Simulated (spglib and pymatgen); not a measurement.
# Sc$_{3}$Ga in P6₃/mmc

Space group P6₃/mmc (No. 194); a = 6.225 Å, b = 6.225 Å, c = 5.047 Å, α = 90.00°, β = 90.00°, γ = 120.00°

| atom | site | symmetry | x | y | z |
|---|---|---|---|---|---|
| Sc | 6h | mm2 | 0.1719 | 0.3437 | 0.2500 |
| Ga | 2d | -6m2 | 0.6667 | 0.3333 | 0.2500 |

**Question.** What layers does a cut along (101) meet, and what is the surface unit cell?

**Answer.** Surface mesh 6.225 Å × 8.014 Å, angle 112.9°, area 45.98 Å². The stacking repeats (up to a lateral shift) every 3.685 Å. Layers (atoms within 0.1 Å grouped), per mesh:

```
layer  height (Å)  atoms  gap to next (Å)
-----  ----------  -----  ---------------
1            0.02  Sc Ga             0.65
2            0.67  Ga Sc             1.23
3            1.90    Sc2             0.58
4            2.48    Sc2             1.23
```

The structure is the DFT-relaxed one (GGA, GGA+U or r2SCAN) of Materials Project entry mp-1186968. By spglib and pymatgen, symprec 0.01 Å.
